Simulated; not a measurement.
## O vacancy (charge +2) in CeO2: levels by PBEsol and G0W0

Where do the states of O vacancy (charge +2) in CeO2 lie, and how far does G0W0 move them?

Method: PBEsol, HSE06, G0W0 and BSE in a supercell, plane waves, PAW.

Most raw output is cut from this account.

In doubt: one-shot GW on d or f shells is unsure (steps 3, 7), so the values of those runs are not to be relied on; a part-filled 4f shell, where there is one, can sit in one of many states (step 5), so energies may not be the lowest and differences between runs may mislead.

## (1) Starting point

The cell holds 23 atoms: 8 Ce and 15 O. Its edges and angles: a = 7.647 Å, b = 7.647 Å, c = 7.647 Å, α = 60.0°, β = 60.0°, γ = 60.0°. It derives from CeO2. Nearest the centre at fractional (0.125, 0.125, 0.125): Ce2 at 2.43 Å, Ce3 at 2.43 Å, Ce5 at 2.43 Å, Ce1 at 2.43 Å, O17 at 2.54 Å, O20 at 2.54 Å, O18 at 2.54 Å, O22 at 2.54 Å. The cell carries charge +2.

The structure was relaxed with PBEsol (ions only). Spin-orbit coupling is left out unless a step names it.

## (2) The perfect supercell: PBEsol

This step: DFT, PBEsol, plane waves, PAW; PAW set soft_1.

Input file input.yaml:

```yaml
crystal:
  lattice:
    - [0.0, 5.4073, 5.4073]
    - [5.4073, 0.0, 5.4073]
    - [5.4073, 5.4073, 0.0]
  atoms:
    - { symbol: Ce, position: [0.0, 0.0, 0.0] }
    - { symbol: Ce, position: [0.0, 0.0, 0.5] }
    - { symbol: Ce, position: [0.0, 0.5, 0.0] }
    - { symbol: Ce, position: [0.0, 0.5, 0.5] }
    - { symbol: Ce, position: [0.5, 0.0, 0.0] }
    - { symbol: Ce, position: [0.5, 0.0, 0.5] }
    - { symbol: Ce, position: [0.5, 0.5, 0.0] }
    - { symbol: Ce, position: [0.5, 0.5, 0.5] }
    - { symbol: O, position: [0.125, 0.125, 0.125] }
    - { symbol: O, position: [0.125, 0.125, 0.625] }
    - { symbol: O, position: [0.125, 0.625, 0.125] }
    - { symbol: O, position: [0.125, 0.625, 0.625] }
    - { symbol: O, position: [0.625, 0.125, 0.125] }
    - { symbol: O, position: [0.625, 0.125, 0.625] }
    - { symbol: O, position: [0.625, 0.625, 0.125] }
    - { symbol: O, position: [0.625, 0.625, 0.625] }
    - { symbol: O, position: [0.375, 0.375, 0.375] }
    - { symbol: O, position: [0.375, 0.375, 0.875] }
    - { symbol: O, position: [0.375, 0.875, 0.375] }
    - { symbol: O, position: [0.375, 0.875, 0.875] }
    - { symbol: O, position: [0.875, 0.375, 0.375] }
    - { symbol: O, position: [0.875, 0.375, 0.875] }
    - { symbol: O, position: [0.875, 0.875, 0.375] }
    - { symbol: O, position: [0.875, 0.875, 0.875] }
kpoints:
  mp_grid: { grid: [2, 2, 2] }
hamiltonian:
  xc: pbesol
  pseudopotentials: { kind: paw, paw: { folder: soft_1 }, xc_functional: pbe }
scf:
  occupations: { method: fixed }
  n_extra_bands: 11
output:
  eigenvalues: true
  forces: true
  stress: true
```

Run with:

```bash
dft run input.yaml --threads 8 --pin off --max-ram 17510MiB --backend cpu --events-out ev --progress --plain --runs-dir out
```

The job ended after 1.4 s (8 threads of Arm Neoverse V2, shared host; peak memory 0.9 GiB).

This step gave:

| Item | Value |
| --- | --- |
| pressure | -0.9097 GPa |
| gap | 1.955 eV |
| valence top at | k = (0.000, -0.500, -0.500) |
| conduction bottom at | k = Γ |
| least direct gap | 2.029 eV |

In a supercell the zone is folded, so edges from different points of the primitive zone can meet at one k.

## (3) The perfect supercell: G0W0

G0W0 replaces the xc potential by the self-energy, built once from these orbitals. Only a window of levels is corrected, while the sums run over the empty bands that the input names. This step takes PAW set soft_1 files.

This step: G0W0 on PBEsol, plane waves, PAW; PAW set soft_1.

input.yaml: that of step 2 with these lines changed.

```diff
@@ -37,6 +37,6 @@
   occupations: { method: fixed }
-  n_extra_bands: 11
-output:
-  eigenvalues: true
-  forces: true
-  stress: true
+gw:
+  n_empty_bands: 376
+  ecut_chi: 90.0
+  qp_bands: [v5, c5]
+  screening: { model: contour_deformation }
```

It took 42 s on 8 threads; peak memory 2.4 GiB; 5.2 min of CPU time.

Numbers from this step:

```
bands summed                                 : 472
RPA ε∞ on this mesh (eigenvalues)            : 7.760, 7.760, 7.760
plane waves in the screening matrix          : 609
G0W0 gap on the mesh                         : 3.688 eV
k of the valence top                         : 0, -0.5, -0.5
k of the conduction bottom                   : 0, 0, 0
starting gap on the mesh                     : 1.955 eV
least direct G0W0 gap on the computed points : 3.725 eV
```

The gap on the mesh goes from 1.95 eV to 3.69 eV, a correction of +1.73 eV. The program marks an edge row as in doubt. Between the two edge states, bare exchange in place of the xc potential would open the gap by 17.07 eV, and correlation takes back 15.34 eV.

## (4) The perfect supercell: HSE06

The screened hybrid is the usual rung above semilocal functionals: a quarter of exact exchange, cut off beyond a few ångström.

This step: DFT, HSE06, plane waves, PAW; PAW set soft_1.

input.yaml: that of step 3 with these lines changed.

```diff
@@ -33,10 +33,8 @@
 hamiltonian:
-  xc: pbesol
-  pseudopotentials: { kind: paw, paw: { folder: soft_1 }, xc_functional: pbe }
+  xc: hse06
+  pseudopotentials: { kind: paw, paw: { folder: soft_1 } }
 scf:
   occupations: { method: fixed }
-gw:
-  n_empty_bands: 376
-  ecut_chi: 90.0
-  qp_bands: [v5, c5]
-  screening: { model: contour_deformation }
+  n_extra_bands: 7
+output:
+  eigenvalues: true
```

Run time: 32 s. Hardware: 8 threads; peak memory 2.6 GiB.

This step gave:

```yaml
gap: 3.590 eV
valence_top_at: k = (0.000, -0.500, -0.500)
conduction_bottom_at: k = Γ
least_direct_gap: 3.690 eV
```

The gap stands +1.64 eV against PBEsol.

## (5) Is the closed shell lowest? The triplet at this geometry

This step: DFT, PBEsol, plane waves, PAW; PAW set soft_1.

Input file input.yaml:

```yaml
crystal:
  lattice:
    - [0.0, 5.4073, 5.4073]
    - [5.4073, 0.0, 5.4073]
    - [5.4073, 5.4073, 0.0]
  atoms:
    - { symbol: Ce, position: [-0.0047714713, -0.0047714713, -0.0047714713] }
    - { symbol: Ce, position: [-0.0047714713, -0.0047714713, 0.514314414] }
    - { symbol: Ce, position: [-0.0047714713, 0.514314414, -0.0047714713] }
    - { symbol: Ce, position: [0.0038291239, 0.4987236254, 0.4987236254] }
    - { symbol: Ce, position: [0.514314414, -0.0047714713, -0.0047714713] }
    - { symbol: Ce, position: [0.4987236254, 0.0038291239, 0.4987236254] }
    - { symbol: Ce, position: [0.4987236254, 0.4987236254, 0.0038291239] }
    - { symbol: Ce, position: [0.4987236254, 0.4987236254, 0.4987236254] }
    - { symbol: O, position: [0.124670046, 0.124670046, 0.625329954] }
    - { symbol: O, position: [0.124670046, 0.625329954, 0.124670046] }
    - { symbol: O, position: [0.124670046, 0.625329954, 0.625329954] }
    - { symbol: O, position: [0.625329954, 0.124670046, 0.124670046] }
    - { symbol: O, position: [0.625329954, 0.124670046, 0.625329954] }
    - { symbol: O, position: [0.625329954, 0.625329954, 0.124670046] }
    - { symbol: O, position: [0.625, 0.625, 0.625] }
    - { symbol: O, position: [0.375, 0.375, 0.375] }
    - { symbol: O, position: [0.3596025886, 0.3596025886, 0.8903974114] }
    - { symbol: O, position: [0.3596025886, 0.8903974114, 0.3596025886] }
    - { symbol: O, position: [0.3596025886, 0.8903974114, 0.8903974114] }
    - { symbol: O, position: [0.8903974114, 0.3596025886, 0.3596025886] }
    - { symbol: O, position: [0.8903974114, 0.3596025886, 0.8903974114] }
    - { symbol: O, position: [0.8903974114, 0.8903974114, 0.3596025886] }
    - { symbol: O, position: [0.875, 0.875, 0.875] }
total_charge: 2
kpoints:
  mp_grid: { grid: [2, 2, 2] }
hamiltonian:
  xc: pbesol
  pseudopotentials: { kind: paw, paw: { folder: soft_1 }, xc_functional: pbe }
scf:
  occupations: { method: fermi_dirac, width: 0.01 }
  n_extra_bands: 11
output:
  eigenvalues: true
  forces: true
  stress: true
magnetization:
  spin_polarized: true
  initial_magnetization: 2.0
  spin_locking: { lock_magnetization: hard }
```

Run time: 6.4 s. Hardware: 8 threads; peak memory 1.3 GiB.

## (6) The defect cell: PBEsol

input.yaml: that of step 5 with these lines changed.

```diff
@@ -36,3 +36,3 @@
 scf:
-  occupations: { method: fermi_dirac, width: 0.01 }
+  occupations: { method: fixed }
   n_extra_bands: 11
@@ -42,5 +42,13 @@
   stress: true
-magnetization:
-  spin_polarized: true
-  initial_magnetization: 2.0
-  spin_locking: { lock_magnetization: hard }
+  band_densities:
+    - { bands: [v5, v5] }
+    - { bands: [v4, v4] }
+    - { bands: [v3, v3] }
+    - { bands: [v2, v2] }
+    - { bands: [v1, v1] }
+    - { bands: [c1, c1] }
+    - { bands: [c2, c2] }
+    - { bands: [c3, c3] }
+    - { bands: [c4, c4] }
+    - { bands: [c5, c5] }
+  volumetric_format: npy
```

It took 4.3 s on 8 threads; peak memory 1 GiB; 29 s of CPU time.

Numbers from this step:

```
pressure                             : 5.242 GPa
highest filled to lowest empty level : 1.853 eV
highest filled level at              : k = (0.000, -0.500, -0.500)
lowest empty level at                : k = Γ
least direct gap                     : 1.917 eV
```

Levels on the run's own zero; densities are means over the k mesh. Frontier bands, by row:

| band | lowest (eV) | highest (eV) | share of its density within 3 A of the centre | share of the cell's volume | participation ratio |
| --- | --- | --- | --- | --- | --- |
| v5 | 9.838 | 10.14 | 0.4424 | 0.3585 | 0.1413 |
| v4 | 9.838 | 10.14 | 0.4424 | 0.3585 | 0.1413 |
| v3 | 9.891 | 10.33 | 0.2986 | 0.3585 | 0.139 |
| v2 | 9.891 | 10.43 | 0.4494 | 0.3585 | 0.1267 |
| v1 | 9.891 | 10.43 | 0.4494 | 0.3585 | 0.1267 |
| c1 | 12.28 | 12.35 | 0.104 | 0.3585 | 0.031 |
| c2 | 12.28 | 12.35 | 0.104 | 0.3585 | 0.031 |
| c3 | 12.28 | 12.35 | 0.0611 | 0.3585 | 0.0274 |
| c4 | 12.29 | 12.39 | 0.109 | 0.3585 | 0.0307 |
| c5 | 12.29 | 12.4 | 0.3403 | 0.3585 | 0.0476 |

Band density in the ac plane at fractional y = 0.125, through the centre, with atoms of O within 0.45 Å of it.

Values in Å⁻³, 11 rows by 16 columns, each cell a mean:
```
0.00 0.00 0.00 0.00 0.00 0.00 0.00 0.00 0.00 0.00 0.00 0.00 0.00 0.00 0.00 0.00
0.00 0.00 0.00 0.00 0.00 0.00 0.00 0.00 0.00 0.00 0.00 0.00 0.00 0.00 0.00 0.00
0.01 0.02 0.01 0.00 0.00 0.00 0.00 0.00 0.01 0.01 0.01 0.00 0.00 0.00 0.00 0.00
0.02 0.08 0.09 0.02 0.00 0.00 0.00 0.00 0.02 0.10 0.07 0.01 0.00 0.00 0.00 0.00
0.01 0.05 0.10 0.03 0.01 0.00 0.00 0.00 0.01 0.03 0.10 0.05 0.01 0.00 0.00 0.00
0.00 0.00 0.01 0.01 0.00 0.00 0.00 0.00 0.00 0.00 0.01 0.01 0.01 0.00 0.00 0.00
0.00 0.00 0.00 0.00 0.00 0.00 0.00 0.00 0.00 0.00 0.00 0.00 0.00 0.00 0.00 0.00
0.00 0.00 0.00 0.00 0.00 0.00 0.00 0.00 0.00 0.00 0.00 0.00 0.00 0.00 0.00 0.00
0.00 0.00 0.00 0.00 0.00 0.00 0.00 0.00 0.02 0.03 0.02 0.01 0.00 0.00 0.00 0.00
0.00 0.00 0.00 0.00 0.00 0.00 0.00 0.00 0.02 0.10 0.13 0.05 0.01 0.00 0.00 0.00
0.00 0.00 0.00 0.00 0.00 0.00 0.00 0.00 0.00 0.02 0.03 0.02 0.01 0.00 0.00 0.00
```
Columns run along a (7.6 Å), rows up along c (7.6 Å). Atoms in or near the plane, at fractional coordinates: O at (0.12, 0.63), O at (0.63, 0.12), O at (0.63, 0.63).

Band density in the ac plane at fractional y = 0.125, through the centre, with atoms of O within 0.45 Å of it.

Values in Å⁻³, 11 rows by 16 columns, each cell a mean:
```
0.00 0.00 0.00 0.00 0.00 0.00 0.00 0.00 0.00 0.00 0.00 0.00 0.00 0.00 0.00 0.00
0.00 0.00 0.00 0.00 0.00 0.00 0.00 0.00 0.00 0.00 0.00 0.00 0.00 0.00 0.00 0.00
0.01 0.02 0.01 0.00 0.00 0.00 0.00 0.00 0.01 0.01 0.01 0.00 0.00 0.00 0.00 0.00
0.02 0.08 0.09 0.02 0.00 0.00 0.00 0.00 0.02 0.10 0.07 0.01 0.00 0.00 0.00 0.00
0.01 0.05 0.10 0.03 0.01 0.00 0.00 0.00 0.01 0.03 0.10 0.05 0.01 0.00 0.00 0.00
0.00 0.00 0.01 0.01 0.00 0.00 0.00 0.00 0.00 0.00 0.01 0.01 0.01 0.00 0.00 0.00
0.00 0.00 0.00 0.00 0.00 0.00 0.00 0.00 0.00 0.00 0.00 0.00 0.00 0.00 0.00 0.00
0.00 0.00 0.00 0.00 0.00 0.00 0.00 0.00 0.00 0.00 0.00 0.00 0.00 0.00 0.00 0.00
0.00 0.00 0.00 0.00 0.00 0.00 0.00 0.00 0.02 0.03 0.02 0.01 0.00 0.00 0.00 0.00
0.00 0.00 0.00 0.00 0.00 0.00 0.00 0.00 0.02 0.10 0.13 0.05 0.01 0.00 0.00 0.00
0.00 0.00 0.00 0.00 0.00 0.00 0.00 0.00 0.00 0.02 0.03 0.02 0.01 0.00 0.00 0.00
```
Columns run along a (7.6 Å), rows up along c (7.6 Å). Atoms in or near the plane, at fractional coordinates: O at (0.12, 0.63), O at (0.63, 0.12), O at (0.63, 0.63).

The triplet lies +1.97 eV from this closed shell.

## (7) The defect cell: G0W0, 2×2×2 mesh, 376 empty bands, screening to 90 eV, PAW set soft_1 files

This step: G0W0 on PBEsol, plane waves, PAW; PAW set soft_1.

input.yaml: that of step 6 with these lines changed.

```diff
@@ -37,18 +37,6 @@
   occupations: { method: fixed }
-  n_extra_bands: 11
-output:
-  eigenvalues: true
-  forces: true
-  stress: true
-  band_densities:
-    - { bands: [v5, v5] }
-    - { bands: [v4, v4] }
-    - { bands: [v3, v3] }
-    - { bands: [v2, v2] }
-    - { bands: [v1, v1] }
-    - { bands: [c1, c1] }
-    - { bands: [c2, c2] }
-    - { bands: [c3, c3] }
-    - { bands: [c4, c4] }
-    - { bands: [c5, c5] }
-  volumetric_format: npy
+gw:
+  n_empty_bands: 376
+  ecut_chi: 90.0
+  qp_bands: [v5, c5]
+  screening: { model: contour_deformation }
```

It took 39 s on 8 threads; peak memory 2.2 GiB; 4.8 min of CPU time.

This step gave:

```yaml
bands_summed: 468
rpa_eps_infinity_on_this_mesh_eigenvalues: 7.600, 7.600, 7.600
plane_waves_in_the_screening_matrix: 609
q_points_in_the_mesh: 8
g0w0_highest_filled_to_lowest_empty_level: 3.496 eV
k_of_the_highest_filled_level: 0, -0.5, -0.5
k_of_the_lowest_empty_level: 0, 0, 0
the_same_at_the_start: 1.853 eV
z_of_the_highest_filled_level: 0.6872
z_of_the_lowest_empty_level: 0.5680
least_direct_g0w0_gap_on_the_computed_points: 3.534 eV
```

The gap on the mesh goes from 1.85 eV to 3.50 eV, a correction of +1.64 eV. The program marks an edge row as in doubt. Between the two edge states, bare exchange in place of the xc potential would open the gap by 17.10 eV, and correlation takes back 15.46 eV.

Limits: finite bands, cutoff and mesh; f levels unsure; charged cell, levels uncorrected; no spin polarisation; f levels unsure; no spin-orbit coupling; coarse k mesh. v1 is the top filled band, c1 the lowest empty one. The levels before and after the correction (eV, zero at the valence-band top of each column):

|  | conduction bottom | valence top |
| --- | --- | --- |
| Kohn-Sham | 1.85 | 0.00 |
| G0W0 | 3.50 | 0.00 |

|  | level | occupation | energy (eV) |
| --- | --- | --- | --- |
| Kohn-Sham | Γ v3-v1 | 2 | -0.541 |
| Kohn-Sham | Γ c1-c3 | 0 | 1.853 |
| Kohn-Sham | (0 -0.5 -0.5) v3 | 2 | -0.097 |
| Kohn-Sham | (0 -0.5 -0.5) v2-v1 | 2 | 0.000 |
| Kohn-Sham | (0 -0.5 -0.5) c1-c2 | 0 | 1.917 |
| Kohn-Sham | (0 -0.5 -0.5) c3 | 0 | 1.922 |
| G0W0 | Γ v3-v1 | 2 | -0.412 |
| G0W0 | Γ c1-c3 | 0 | 3.496 |
| G0W0 | (0 -0.5 -0.5) v3 | 2 | -0.141 |
| G0W0 | (0 -0.5 -0.5) v2-v1 | 2 | 0.000 |
| G0W0 | (0 -0.5 -0.5) c1-c2 | 0 | 3.534 |
| G0W0 | (0 -0.5 -0.5) c3 | 0 | 3.547 |

## (8) The defect cell: HSE06

This step: DFT, HSE06, plane waves, PAW; PAW set soft_1.

input.yaml: that of step 7 with these lines changed.

```diff
@@ -33,10 +33,8 @@
 hamiltonian:
-  xc: pbesol
-  pseudopotentials: { kind: paw, paw: { folder: soft_1 }, xc_functional: pbe }
+  xc: hse06
+  pseudopotentials: { kind: paw, paw: { folder: soft_1 } }
 scf:
   occupations: { method: fixed }
-gw:
-  n_empty_bands: 376
-  ecut_chi: 90.0
-  qp_bands: [v5, c5]
-  screening: { model: contour_deformation }
+  n_extra_bands: 7
+output:
+  eigenvalues: true
```

The job ended after 31 s (8 threads; peak memory 2.8 GiB).

Numbers from this step:

```yaml
highest_filled_to_lowest_empty_level: 3.467 eV
highest_filled_level_at: k = (0.000, -0.500, -0.500)
lowest_empty_level_at: k = Γ
least_direct_gap: 3.552 eV
exact_exchange_fraction: 0.25
```

The gap stands +1.61 eV against PBEsol.

(Continued in part 2 of 2.)

[Paths, hosts, dates, memory and timing lines, banners, echoed tables and standing remarks are left out of the program output.]

[Logs are printed without paths, hosts, clocks, repeated set-up lines and the standing remarks that a program may print on its own settings, such as how far it seeks lower states.]

[Runs of the session that timed out or met a known fault of the program may be left out.]

[Cells called generated may have been cut or substituted from an entry of the Crystallography Open Database or the Materials Project.]

[Hosts, paths, dates, database ids (printed as entryN), source tags and the programs' standing remarks are cut or masked in the printed files.]
